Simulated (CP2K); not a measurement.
## Functionals side by side, with their cost (level): BaCaI4 (Cm, 6 atoms in the cell)

```
CELL_PARAMETERS angstrom
      7.83711     0.00000     0.00000
     -0.00354     7.83710     0.00000
     -0.07877    -0.07881     4.96511
ATOMIC_POSITIONS crystal
  Ba 0.00193 0.00193 0.48439
  Ca 0.50147 0.50147 0.98739
  I  0.20326 0.77394 0.98080
  I  0.77394 0.20326 0.98080
  I  0.31723 0.31723 0.47488
  I  0.68480 0.68480 0.49633
```

Program: CP2K, GTH-PBE potentials (GTH_POTENTIALS); each row names its functional.

Base settings: CUTOFF = 500 Ry; REL_CUTOFF = 40 Ry; KPOINTS/SCHEME = MONKHORST-PACK 2 2 3; GAMMA_CENTERED = T; XC_FUNCTIONAL = PBE:PBESOL; Ba/BASIS_SET = DZVP-MOLOPT-SR-GTH; Ba/POTENTIAL = GTH-PBE-q10; Ca/BASIS_SET = DZVP-MOLOPT-SR-GTH; Ca/POTENTIAL = GTH-PBE-q10; I/BASIS_SET = DZVP-MOLOPT-SR-GTH.

Differences are taken from TPSS, a reference of convenience: it is no measurement, and no ranking of the functionals follows.

Core times come from one kind of shared machine and are given to one figure; runs under 30 s give none.

The starting cell comes from a database of computed structures (which also holds hypothetical and non-ambient phases and stackings), without a prior relaxation at this level. Spin-orbit coupling is off. Values carry the incompleteness of an atom-centred basis. The potentials were made for another functional than the one used.

| level | gap on the mesh less reference (eV) | pressure less reference (GPa) | largest difference in the force on any atom (eV/Å) | core time / reference (rough) |
|---|---|---|---|---|
| vdW-DF2 | -0.291 | 0.19 | 0.123 | 0.4 |
| rev-vdW-DF2 | -0.333 | -0.69 | 0.034 | 0.4 |
| optB88-vdW | -0.288 | -0.71 | 0.055 | 0.5 |
| vdW-DF-cx | -0.264 | -0.78 | 0.051 | 0.4 |
| AM05 | -0.308 | -0.34 | 0.027 | 0.4 |
| Wu-Cohen GGA | -0.374 | -0.90 | 0.041 | 0.4 |
| PBEsol | -0.392 | -0.90 | 0.036 | 0.4 |
| TPSS | 0.000 | 0.00 | 0.000 | 1 |

Left out of this page: 1 run of the series held back from this collection; 1 run of the series unsound by tests on forces, stress, charge or solver warnings.
